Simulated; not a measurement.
# Worked example: self-consistent single point of TiCo2 (P1, 6 atoms in the cell) in the unnamed code

Computed with PBEsol, default PAW files made with PBE (plane waves; the unnamed code).

The input file:

Input for the unnamed code:
```yaml
crystal:
  lattice:
    - [0.000000, 3.352000, 3.352000]
    - [3.352000, 0.000000, 3.352000]
    - [3.352000, 3.352000, 0.000000]
  atoms:
    - { symbol: Co, position: [0.610611, 0.610322, 0.632023], spin: 3.0 }
    - { symbol: Co, position: [0.117860, 0.629743, 0.622308], spin: 3.0 }
    - { symbol: Co, position: [0.612497, 0.614155, 0.153372], spin: 3.0 }
    - { symbol: Co, position: [0.618960, 0.135487, 0.623094], spin: 3.0 }
    - { symbol: Ti, position: [0.015389, -0.002995, -0.014696] }
    - { symbol: Ti, position: [0.274684, 0.263287, 0.233900] }
kpoints:
  mp_grid: { grid: [5, 5, 5], shift: [0.5, 0.5, 0.5] }
hamiltonian:
  xc: pbesol
  pseudopotentials: { kind: paw }
magnetization:
  spin_polarized: true
scf:
  occupations: { method: gaussian, width: 0.1 }
output:
  forces: true
  eigenvalues: true
  stress: true
```

Output, abridged:

```
WARN basis.ecutwfc = 420 eV, the default
WARN dft: RAYON_NUM_THREADS=1 ignored (pool sized by the plan → 1); use --threads N
Pseudopotentials: kind: paw
Pseudopotential: Co, paw, valence charge 17
Pseudopotential: Ti, paw, valence charge 12
Crystal: 6 atoms, lattice volume = 75.326 Å³
Basis set: ecut = 420 eV, 1459 PW (Γ), exchange–correlation on 64×64×64 points (8 copies of the dense FFT grid, shifted against one another)
Bands: 63, of which v1, the nominal top of the filled ones, is band 46 counted from 1 (45 counted from 0)
Symmetry: 1 space group operations
Space group: P1 (ITA 1), of the structure as read, at distance tolerance 4.2e-5 Å
Magnetic group: BNS 1.1 (UNI 1), of the structure as read, at distance tolerance 4.2e-5 Å
k-points: 63 of 125 (time reversal used)
PAW frozen core: Co, regenerated for the run's functional, and the local potential with it
PAW frozen core: Ti, regenerated for the run's functional, and the local potential with it
Initial density: superposition of atomic densities (chi_scale 0.1, normalization cell)
Starting moments: Σ|m| = 12 μB on 4 of 6 sites
Initial wavefunctions: pseudopotential atomic-orbital guess
Eigensolver: davidson
Functional: x = pbesol(κ = 0.804, μ = 0.12345679012345678), c = pbesol(β = 0.046)
SCF iter   1: F=—  HF=-25324.294427 eV  |F-HF|=—  |Δ(HF+E_count)|=         —  Δρ=2.40e-1 (↑2.40e-1 ↓1.24e-1)  dr2=9.44e0  dr2_m=2.19e1  M=4.011 μB ∫|m|=5.328 μB  β_m=0.30  ethr=3.10e-3  ⟨swp⟩=5.4  Hψ=23592  notcnv=0  defer=75
Mixer restart at iter 1: flushing history
all-band conjugate gradients solve this SCF's bands
preconditioner: auto → Kerker (q_TF=auto, 2.821 Å⁻¹)
spin=Collinear: Kerker preconditioning applied to the charge; magnetization (m = ρ↑ − ρ↓) channel mixes plain (no charge-response kernel on spin).
SCF iter   2: F=—  HF=-25319.504349 eV  |F-HF|=—  |Δ(HF+E_count)|=    4.79e0  Δρ=1.27e-1 (↑1.27e-1 ↓1.25e-1)  dr2=3.71e0  dr2_m=1.05e1  M=3.988 μB ∫|m|=5.339 μB  β_m=0.54  ethr=3.10e-3  ⟨swp⟩=2.0  Hψ=12984  notcnv=0  defer=975
   [... lines left out ...]
SCF iter  16: F=—  HF=-25321.450445 eV  |F-HF|=—  |Δ(HF+E_count)|=   6.18e-8  Δρ=2.78e-5 (↑2.54e-5 ↓2.78e-5)  dr2=1.25e-6  dr2_m=6.31e-9  M=2.001 μB ∫|m|=3.600 μB  β_m=0.64  ethr=9.92e-10  ⟨swp⟩=2.0  Hψ=13518  notcnv=0  defer=973
SCF iter  17: F=—  HF=-25321.450445 eV  |F-HF|=—  |Δ(HF+E_count)|=   1.35e-7  Δρ=9.09e-6 (↑7.11e-6 ↓9.09e-6)  dr2=7.29e-8  dr2_m=2.43e-8  M=2.001 μB ∫|m|=3.600 μB  β_m=0.78  ethr=9.92e-10  ⟨swp⟩=2.0  Hψ=10139  notcnv=0  defer=973
SCF iter  18: F=—  HF=-25321.450445 eV  |F-HF|=—  |Δ(HF+E_count)|=   1.48e-9  Δρ=3.32e-6 (↑3.24e-6 ↓3.32e-6)  dr2=7.70e-9  dr2_m=5.23e-9  M=2.001 μB ∫|m|=3.600 μB  β_m=0.89  ethr=7.93e-11  ⟨swp⟩=2.2  Hψ=11547  notcnv=0  defer=973
SCF iter  19: F=-25321.450445 eV  HF=-25321.450445 eV  |F-HF|=6.35e-8  |Δ(HF+E_count)|=   4.17e-9  Δρ=5.81e-6 (↑3.40e-6 ↓5.81e-6)  dr2=6.85e-8  dr2_m=1.23e-9  M=2.001 μB ∫|m|=3.600 μB  ethr=8.37e-12  ⟨swp⟩=8.4  Hψ=28939  notcnv=0
SCF 1 converged in 19 iterations: F = -25321.450445 eV  dr2 = 6.85e-8
SCF converged after 19 iterations
Magnetization: 2.0008 μB (47.0004 up, 44.9996 down)
Absolute magnetization: 3.5998 μB (∫|ρ↑−ρ↓|, with the PAW one-centre terms)
Spin contamination: 0.2472 ħ² per cell (⟨S²⟩ above its minimum at these occupations)
Per-site moments (μB) at R_I (Å): [(0.6368644774497582, 0.9292290606096104), (0.7287345122941856, 0.9427864613263645), (0.6973034029942213, 0.9273472617374076), (0.7046031607768128, 0.9273472617374076), (-0.2821776614300076, 1.1144001729069002), [...]
Free energy (F): -25321.450445 eV
Harris-Foulkes:  -25321.450445 eV  (|F-HF|=6.35e-8)
Internal energy: -25321.409035 eV  (E = F + TS)
E sigma→0 (E₀):  -25321.429740 eV
Entropy (-TS):   -0.041410 eV (-6.902 meV/atom)
Fermi energy:    16.865613 eV
--- Per-component energies (eV) ---
  E_band       = -1331.497830
  E_kinetic    = 2368.339984
  E_local      = -14441.297114  (includes V_loc(G=0)·N_el)
  E_nonlocal   = 1829.645263
  E_hartree    = 6130.424531
  E_xc         = -828.132577
  E_vxc        = -1066.020039  (∫ρ·V_xc dr)
  E_paw        = -7970.298911  (= ΣΔE_a)
  E_vpaw       = -2283.039398  (= ΣTr[D̂ρ^β])
  E_aug_tail   = 0.000457  (compensation charges beyond the density's cutoff)
  E_ewald      = -12411.123114
  E_core_change = 1.032446  (= ΣΔE_core)
  E_smearing   = -0.041410  (= −TS)
  E_closure    = -0.000000  (closes the sum)
  Σ components = -25321.450445   (vs F -25321.450445, Δ=0.00e0)
--- Forces (eV/Å), atoms counted from 1 ---
  atom   1  Co     0.97429988     0.77061939     1.01508050
  atom   2  Co     0.48902595    -0.36038306    -0.59199923
  atom   3  Co    -0.91346386    -1.00290450     1.13815057
  atom   4  Co    -0.71743291     0.69231469    -1.01101265
  atom   5  Ti     0.28020876     0.05467251     0.11572047
  atom   6  Ti    -0.11264206    -0.15430408    -0.66599189
  max |Σ_I F_I| component: 5.22e-5 eV/Å
--- Stress (GPa, compression-positive) ---
       -9.964419      -0.310291      -0.052733
       -0.310291     -10.079738      -0.729182
       -0.052733      -0.729182      -9.540353
  P = ⅓ Tr σ = -9.8615 GPa (-98.615 kbar)
  The stress holds the Pulay correction. Without it, at fixed plane waves, as pw.x and ABINIT print it: P = -9.9791 GPa
--- Band table (eV; the first three rows and the last of 126) ---
  k-point 0 ↑: bands = ["-78.3167", "-78.2475", "-78.2443", "-78.2242", "-42.0865", "-41.8005", "-41.7933", "-41.7860", "-41.6826", "-41.6774", "-41.5444", "-41.5422", "-41.5386", "-41.5191", "-41.5144", "-41.5125", "-39.8951", "-39.8053", [...]
  k-point 1 ↑: bands = ["-78.3114", "-78.2517", "-78.2449", "-78.2249", "-42.0553", "-41.7933", "-41.7845", "-41.7721", "-41.6789", "-41.6705", "-41.5799", "-41.5553", "-41.5503", "-41.5254", "-41.5215", "-41.5134", "-39.8876", "-39.8114", [...]
  k-point 2 ↑: bands = ["-78.3031", "-78.2601", "-78.2450", "-78.2248", "-42.0117", "-41.7922", "-41.7689", "-41.7530", "-41.6657", "-41.6604", "-41.6209", "-41.5859", "-41.5767", "-41.5287", "-41.5262", "-41.5135", "-39.8764", "-39.8211", [...]
  k-point 62 ↓: bands = ["-77.4857", "-77.4487", "-77.4039", "-77.3824", "-41.1692", "-40.9823", "-40.9432", "-40.9359", "-40.8828", "-40.8740", "-40.8434", "-40.8058", "-40.7896", "-40.7051", "-40.6958", "-40.6912", "-40.1145", "-40.0653", [...]
```

The run converged in 19 iterations.

The starting cell comes from a database of published, mostly measured structures (it also holds non-ambient and calculated ones), without a prior relaxation at this level. Its atoms were displaced at random from the sites of space group no. 227. The moments shrank to a small part of their start, a low-spin state that need not be the lowest. With a pressure of about -10 GPa the cell is away from its equilibrium volume at this level. Forces in this geometry exceed 1 eV/Å. The unnamed code's pressure includes its estimate of the finite-basis (Pulay) stress.

Cost on one core of a shared machine: roughly 2 min.
